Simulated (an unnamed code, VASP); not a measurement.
# Cr3Pd: VASP beside the unnamed code, part 2 of 2

Wanted: the spread between two codes on one cell, functional and k mesh. The two relaxations start from unlike cells of this crystal (the structure described is the unnamed code's start), so only their ends are compared.

VASP 6.6.1 and the unnamed code.

So far: Starting point; VASP: relaxation of cell and atoms, PBE.

The structure was built from a prototype and need not be the compound's stable phase.

**3. The unnamed code: relaxation of cell and atoms, PBE**

Level of this step: the unnamed code beside VASP: Kohn-Sham DFT, plane waves, PBE (unnamed code).

The unnamed code runs on its default PAW (the set named soft_2) files.

Its own start cell and the same functional, mesh and smearing now go to the unnamed code, which takes its cutoff from its data sets.

Contents of input.yaml:

```yaml
crystal:
  lattice:
    - [3.856455, 0.0, 0.0]
    - [0.0, 3.856455, 0.0]
    - [0.0, 0.0, 3.856455]
  atoms:
    - { symbol: Cr, position: [0.5, 0.0, 0.5], spin: 2.5 }
    - { symbol: Cr, position: [0.0, 0.5, 0.5], spin: 2.5 }
    - { symbol: Cr, position: [0.5, 0.5, 0.0], spin: 2.5 }
    - { symbol: Pd, position: [0.0, 0.0, 0.0] }
magnetization:
  spin_polarized: true
kpoints:
  mp_grid: { grid: [9, 9, 9] }
hamiltonian:
  xc: pbe
scf:
  occupations: { method: fermi_dirac, width: 0.1 }
output: {}
relax:
  cell: {}
  max_steps: 40
```

Started as:

```sh
dft run input.yaml --threads 4 --pin off --max-ram 8192MiB --backend cpu --events-out ev --progress --plain --runs-dir out
```

Numbers of over 12 decimals in the logs are rounded to 6 here.

Log:

```text
Engine: dft, aarch64-unknown-linux-gnu
Pseudopotentials: kind: paw
Pseudopotential: Cr, paw, valence charge 14, recommended cutoff 420 eV (normal), Cr.paw
Pseudopotential: Pd, paw, valence charge 18, recommended cutoff 420 eV (normal), Pd.paw
Functional definition: PBE
  parameter kappa = 0.804
  parameter beta = 0.066725
  exchange = pbe_x(kappa = kappa, mu = beta*pi^2/3)
  correlation = pbe_c(beta = beta)
Crystal: 4 atoms, lattice volume = 57.354 Å³
Basis set: ecut = 420 eV, 1141 PW (Γ), exchange–correlation on 54×54×54 points (8 copies of the dense FFT grid, shifted against one another)
Bands: 41, of which v1, the nominal top of the filled ones, is band 30 counted from 1 (29 counted from 0)
Symmetry: 48 space group operations
Space group: Pm-3m (ITA 221), of the structure as read, at distance tolerance 3.9e-5 Å
Magnetic group: BNS 221.92 (UNI 1594), of the structure as read, at distance tolerance 3.9e-5 Å
k-points: 35 of 729
Non-local potential: Cr, projectors of the file, l = 0: 3, l = 1: 2, l = 2: 3, l = 3: 1
Non-local potential: Pd, projectors of the file, l = 0: 2, l = 1: 2, l = 2: 2, l = 3: 1
PAW form: soft (Blöchl's): semilocal exchange-correlation on the pseudo side does not see the compensation charge
PAW one-centre angular grid: Cr, 590 points (default); XC on 64 Gauss nodes
PAW one-centre angular grid: Pd, 590 points (default); XC on 64 Gauss nodes
Initial density: superposition of atomic densities (chi_scale 0.1, normalization cell, long waves kept (reshape's long-wave potential 0.00 eV rms))
Starting moments: Σ|m| = 7.5 μB on 3 of 4 sites
Initial wavefunctions: pseudopotential atomic-orbital guess
Functional: x = pbe(κ = 0.804, μ = 0.219515), c = pbe(β = 0.066725)
SCF iter   1: F=—  HF=-17115.958050 eV  |F-HF|=—  |Δ(HF+E_count)|=         —  Δρ=1.77e-1 (↑1.77e-1 ↓1.53e-1)  dr2=1.02e2  dr2_m=5.56e-1  M=5.066 μB ∫|m|=6.071 μB  β_m=0.30  ethr=3.10e-3  ⟨swp⟩=4.3  Hψ=8469  notcnv=0
Mixer restart at iter 1: flushing history
preconditioner: auto → Kerker (q_TF=auto, 2.749 Å⁻¹)  [metal: Δε(μ)=0.003 eV  Ē_g=5.353 eV  σ=0.100 eV  W_gap=0.01  n_scr=18 (ndim 8)  ℏωp=25.9 eV  f_vac=0.000  D(μ)=5.03/eV (n_scr^D=56)]
spin=Collinear: Kerker preconditioning applied to the charge; magnetization (m = ρ↑ − ρ↓) channel mixes plain (no charge-response kernel on spin).
SCF iter   2: F=—  HF=-17104.530110 eV  |F-HF|=—  |Δ(HF+E_count)|=    1.14e1  Δρ=6.64e-2 (↑6.64e-2 ↓3.94e-2)  dr2=5.24e0  dr2_m=3.06e-1  M=5.578 μB ∫|m|=5.732 μB  β_m=0.32  ethr=3.10e-3  ⟨swp⟩=3.6  Hψ=7455  notcnv=0  defer=35
SCF iter   3: F=—  HF=-17104.106490 eV  |F-HF|=—  |Δ(HF+E_count)|=   4.24e-1  Δρ=3.76e-2 (↑3.76e-2 ↓2.46e-2)  dr2=1.63e0  dr2_m=1.25e-1  M=5.525 μB ∫|m|=5.640 μB  β_m=0.49  ethr=3.10e-3  ⟨swp⟩=2.5  Hψ=5144  notcnv=0  defer=32
SCF iter   4: F=—  HF=-17104.188262 eV  |F-HF|=—  |Δ(HF+E_count)|=   8.18e-2  Δρ=1.68e-2 (↑1.68e-2 ↓1.09e-2)  dr2=2.06e-1  dr2_m=5.16e-2  M=5.159 μB ∫|m|=5.254 μB  β_m=0.64  ethr=2.72e-3  ⟨swp⟩=2.0  Hψ=4234  notcnv=0  defer=32
SCF iter   5: F=—  HF=-17105.449708 eV  |F-HF|=—  |Δ(HF+E_count)|=         —  Δρ=9.10e-2 (↑9.10e-2 ↓8.18e-2)  dr2=7.83e-2  dr2_m=3.89e0  M=1.376 μB ∫|m|=1.487 μB  β_m=1.00  ethr=3.44e-4  ⟨swp⟩=3.1  Hψ=5824  notcnv=0  defer=18
Mixer restart at iter 5: flushing history
SCF iter   6: F=—  HF=-17104.580690 eV  |F-HF|=—  |Δ(HF+E_count)|=   8.69e-1  Δρ=1.95e-2 (↑7.32e-3 ↓1.95e-2)  dr2=1.20e-1  dr2_m=8.51e-2  M=0.917 μB ∫|m|=0.967 μB  β_m=0.64  ethr=8.33e-5  ⟨swp⟩=2.5  Hψ=6073  notcnv=0  defer=12
SCF iter   7: F=—  HF=-17104.589363 eV  |F-HF|=—  |Δ(HF+E_count)|=   8.67e-3  Δρ=1.48e-2 (↑1.48e-2 ↓9.63e-3)  dr2=3.78e-2  dr2_m=7.27e-2  M=0.637 μB ∫|m|=0.674 μB  β_m=0.82  ethr=8.33e-5  ⟨swp⟩=2.4  Hψ=5713  notcnv=0
SCF iter   8: F=—  HF=-17104.588818 eV  |F-HF|=—  |Δ(HF+E_count)|=   5.45e-4  Δρ=1.07e-2 (↑5.72e-3 ↓1.07e-2)  dr2=6.34e-2  dr2_m=2.69e-2  M=0.444 μB ∫|m|=0.469 μB  β_m=0.50  ethr=6.29e-5  ⟨swp⟩=2.0  Hψ=5701  notcnv=0
[...]
preconditioner: auto → none  [metal: Δε(μ)=0.012 eV  Ē_g=5.567 eV  σ=0.100 eV  W_gap=0.03  n_scr=6 (ndim 8)  ℏωp=27.7 eV  f_vac=0.000  D(μ)=4.93/eV (n_scr^D=80)]
[...]
the starting moments were not kept: the SCF closed with an absolute magnetisation of 3.2e-5 μB, where they sum to 7.5 μB in size (3 sites). That is at most 0.1 of that sum. Measured as dr2_m measures the in/out step, that magnetisation stands 3.1e-10 eV from none, at or under the dr2_threshold of 4.0e-7 eV: it is no larger than a step whose dr2_m would equal this threshold.
SCF 4 converged in 9 iterations: F = -17105.127523 eV  dr2 = 2.42e-10
relax step   4: F+E_penalty+E_count = -17105.12752285 eV  Δ(F+E_penalty+E_count) = -1.147e-3 eV  max|allowed force component| = 2.416e-29 eV/Å  Δτ_max = 0.0000 Å  P = -0.021 GPa  Ω = 50.417 Å³  energy of the carried Pulay correction = +2.867e-3 eV  (9 SCF iters, dr2 threshold 4.00e-7 eV, accepted)
Basis set: ecut = 420 eV, 1021 PW (Γ), exchange–correlation on 50×50×50 points (8 copies of the dense FFT grid, shifted against one another)
Initial wavefunctions: pseudopotential atomic-orbital guess (no wavefunctions were taken with the density)
iter 1 solved again at ethr=1.34e-8 eV; its pass at ethr=3.10e-3 eV (dr2=8.06e-6 eV) is discarded
SCF iter   1: F=—  HF=-17105.124439 eV  |F-HF|=—  |Δ(HF+E_count)|=         —  Δρ=1.53e-4 (↑1.52e-4 ↓1.53e-4)  dr2=2.50e-5  dr2_m=2.81e-10  M=-0.000 μB ∫|m|=0.000 μB  β_m=0.65  ethr=1.34e-8  ⟨swp⟩=3.5  Hψ=16514  notcnv=0
eigensolver tolerance schedule calibrated: the retry pair's looser diagonalisation under-reported the residual by θ = 0.68 (0.13/decade); ethr = c·dr2/N_el runs at the constant in force after the calibration composes with the one it found (an armed cap, an earlier calibration), c = 6.3e-2
preconditioner: auto → none  [metal: Δε(μ)=0.027 eV  Ē_g=5.566 eV  σ=0.100 eV  W_gap=0.07  n_scr=6 (ndim 8)  ℏωp=27.7 eV  f_vac=0.000  D(μ)=4.94/eV (n_scr^D=80)]
SCF iter   2: F=—  HF=-17105.124438 eV  |F-HF|=—  |Δ(HF+E_count)|=   3.02e-7  Δρ=2.08e-4 (↑2.08e-4 ↓2.07e-4)  dr2=1.21e-4  dr2_m=1.09e-10  M=-0.000 μB ∫|m|=0.000 μB  β_m=0.31  ethr=1.34e-8  ⟨swp⟩=2.3  Hψ=5118  notcnv=0  recentre
SCF iter   3: F=—  HF=-17105.124431 eV  |F-HF|=—  |Δ(HF+E_count)|=   7.58e-6  Δρ=6.49e-5 (↑6.46e-5 ↓6.49e-5)  dr2=2.28e-6  dr2_m=1.55e-10  M=-0.000 μB ∫|m|=0.000 μB  β_m=0.37  ethr=1.34e-8  ⟨swp⟩=2.1  Hψ=5044  notcnv=0
SCF iter   4: F=—  HF=-17105.124435 eV  |F-HF|=—  |Δ(HF+E_count)|=   4.06e-6  Δρ=1.69e-5 (↑1.69e-5 ↓1.67e-5)  dr2=4.47e-7  dr2_m=3.49e-11  M=-0.000 μB ∫|m|=0.000 μB  β_m=0.45  ethr=2.38e-9  ⟨swp⟩=2.0  Hψ=4964  notcnv=0
SCF iter   5: F=—  HF=-17105.124437 eV  |F-HF|=—  |Δ(HF+E_count)|=   2.33e-6  Δρ=1.02e-5 (↑1.02e-5 ↓9.94e-6)  dr2=2.23e-7  dr2_m=1.51e-11  M=-0.000 μB ∫|m|=0.000 μB  β_m=0.71  ethr=4.68e-10  ⟨swp⟩=2.2  Hψ=4159  notcnv=0
SCF iter   6: F=—  HF=-17105.124439 eV  |F-HF|=—  |Δ(HF+E_count)|=   2.01e-6  Δρ=2.31e-6 (↑2.31e-6 ↓2.28e-6)  dr2=1.38e-8  dr2_m=2.80e-13  M=-0.000 μB ∫|m|=0.000 μB  β_m=0.84  ethr=2.33e-10  ⟨swp⟩=2.5  Hψ=5118  notcnv=0
SCF iter   7: F=—  HF=-17105.124439 eV  |F-HF|=—  |Δ(HF+E_count)|=   3.94e-8  Δρ=8.22e-7 (↑8.22e-7 ↓8.01e-7)  dr2=1.78e-9  dr2_m=9.58e-14  M=-0.000 μB ∫|m|=0.000 μB  β_m=0.74  ethr=1.44e-11  ⟨swp⟩=2.2  Hψ=4284  notcnv=0
SCF iter   8: F=—  HF=-17105.124439 eV  |F-HF|=—  |Δ(HF+E_count)|=   6.37e-9  Δρ=1.10e-7 (↑1.10e-7 ↓1.04e-7)  dr2=1.93e-11  dr2_m=2.11e-14  M=-0.000 μB ∫|m|=0.000 μB  β_m=0.68  ethr=1.86e-12  ⟨swp⟩=2.0  Hψ=4764  notcnv=0
SCF iter   9: F=-17105.124439 eV  HF=-17105.124439 eV  |F-HF|=0.00e0  |Δ(HF+E_count)|=  5.09e-11  Δρ=2.79e-8 (↑2.79e-8 ↓2.49e-8)  dr2=9.45e-13  dr2_m=2.66e-15  M=-0.000 μB ∫|m|=0.000 μB  ethr=1.00e-12  ⟨swp⟩=2.9  Hψ=8617  notcnv=0
the starting moments were not kept: the SCF closed with an absolute magnetisation of 2.2e-7 μB, where they sum to 7.5 μB in size (3 sites). That is at most 0.1 of that sum. Measured as dr2_m measures the in/out step, that magnetisation stands 1.5e-14 eV from none, at or under the dr2_threshold of 4.0e-11 eV: it is no larger than a step whose dr2_m would equal this threshold.
SCF 5 converged in 9 iterations: F = -17105.124439 eV  dr2 = 9.45e-13
relax step   5: F+E_penalty+E_count = -17105.12443936 eV  Δ(F+E_penalty+E_count) = +3.083e-3 eV  max|allowed force component| = 2.981e-29 eV/Å  Δτ_max = 0.0000 Å  P = +0.020 GPa  Ω = 50.417 Å³  stress off target by 1.97e-2 GPa  SCF on the basis re-selected at this cell (its energy is not comparable with the rows above)  (9 SCF iters)
basis re-selected at this cell: Δ(F+E_penalty+E_count) = +3.083e-3 eV, ΔP = +0.040 GPa vs the last step (what re-selecting the basis moved, of the pressure what is left beyond the Pulay correction that the steps carried, after the strain that the cell walked since its last selection, with what the two solves' SCF thresholds leave and, on support functions, any second-order correction that the steps lacked; it is no measure of the basis error at this ecutwfc). The dense FFT grid was sized anew with the basis: this SCF ran on 25×25×25 points, the steps before it on 27×27×27, so part of this shift can come from that change (see relax.cell in the input reference). [rest of the remark cut]
SCF converged after 9 iterations
Magnetization: -0.0000 μB (30.0000 up, 30.0000 down)
Absolute magnetization: 0.0000 μB (∫|ρ↑−ρ↓|, with the PAW one-centre terms)
Spin contamination: 0.0000 ħ² per cell (⟨S²⟩ above its minimum at these occupations)
Per-site moments (μB) at R_I (Å): [(-6.321194101340469e-8, 1.077542), (-6.321194105821482e-8, 1.077542), (-6.321194087026654e-8, 1.077542), (-2.0594238819869738e-8, 1.077542)]
Free energy (F): -17105.124439 eV
Harris-Foulkes:  -17105.124439 eV  (|F-HF|=0.00e0)
Internal energy: -17104.959341 eV  (E = F + TS)
E sigma→0 (E₀):  -17105.041890 eV
Entropy (-TS):   -0.165098 eV (-41.275 meV/atom)
Fermi energy:    19.270199 eV
--- Per-component energies (eV) ---
  E_band       = -596.287093
  E_kinetic    = 1542.314865
  E_local      = -5365.279143  (includes V_loc(G=0)·N_el)
  E_nonlocal   = 450.329879
  E_hartree    = 2284.792365
  E_xc         = -589.174425
  E_vxc        = -748.158728  (∫ρ·V_xc dr)
  E_paw        = -7333.189738  (= ΣΔE_a)
  E_vpaw       = -1045.079800  (= ΣTr[D̂ρ^β])
  E_aug_tail   = 0.001131  (compensation charges beyond the density's cutoff)
  E_ewald      = -8094.754275
  E_smearing   = -0.165098  (= −TS)
  E_closure    = 0.000000  (closes the sum)
  Σ components = -17105.124439   (vs F -17105.124439, Δ=0.00e0)
--- Forces (eV/Å), atoms counted from 1 ---
  atom   1  Cr     0.00000000    -0.00000000     0.00000000
  atom   2  Cr     0.00000000     0.00000000    -0.00000000
  atom   3  Cr    -0.00000000    -0.00000000     0.00000000
  atom   4  Pd    -0.00000000     0.00000000    -0.00000000
  max |Σ_I F_I| component: 2.13e-29 eV/Å
--- Stress (GPa, compression-positive) ---
        0.019725       0.000000       0.000000
        0.000000       0.019725      -0.000000
       -0.000000      -0.000000       0.019725
  P = ⅓ Tr σ = 0.0197 GPa (0.197 kbar)
--- Relaxed structure (4 steps of the walk, 4 accepted, 1 SCFs on fresh bases) ---
  F+E_penalty+E_count = -17105.12443936 eV   max|allowed force component| = 2.981e-29 eV/Å   (the final SCF, on the basis selected at the relaxed cell)
  cell:  # Å, volume = 50.4169 Å³
    - [3.694242, 0, 0]
    - [0, 3.694242, 0]
    - [0, 0, 3.694242]
  atoms:
    - { symbol: Cr, position: [0.5, 0, 0.5] }
    - { symbol: Cr, position: [0, 0.5, 0.5] }
    - { symbol: Cr, position: [0.5, 0.5, 0] }
    - { symbol: Pd, position: [0, 0, 0] }
```

Elapsed: 17 s, on 4 threads of Arm Neoverse V1, shared host; peak memory 0.47 GiB.

**4. Differences**

Known differences besides the potentials themselves: the data sets hold 60 valence electrons in the unnamed code (on its default PAW (the set named soft_2) files) and 46 in VASP; the cutoff is 420 eV in the unnamed code and 500 eV in VASP; the unnamed code adds a Pulay correction to the stress that steers its cell, VASP none. Total energies have different zeros and are not compared.

The two programs side by side:

| quantity | unnamed code | VASP | difference |
| --- | --- | --- | --- |
| volume (Å³) | 50.42 | 50.32 | +0.19 % |
| edge a after relaxation, in the typed setting (Å) | 3.694 | 3.692 | +0.06 % |

**5. Outcome**

| Property | Result |
| --- | --- |
| difference in volume (relaxation of cell and atoms, PBE) | 0.19 % |

In words: The difference in volume is 0.19 % (relaxation of cell and atoms, PBE), within the 1.2 % picked in this series as the mark of a large difference, as far as the stopping tolerances let one tell. The data sets hold unlike numbers of valence electrons (60 in the unnamed code and 46 in VASP), so part of the differences may come from the potentials. How closely two codes agree says nothing of how well the functional describes the real material.

[Lines on the potential files, build, host, timing and source positions are cut from VASP's logs without a mark.]

[Logs are printed without paths, hosts, clocks, repeated set-up lines and the standing remarks that a program may print on its own settings, such as how far it seeks lower states.]

[Hosts, paths, dates, database ids (printed as entryN), source tags and the programs' standing remarks are cut or masked in the printed files.]

[VASP runs that did not converge can be left out without a line of their own.]
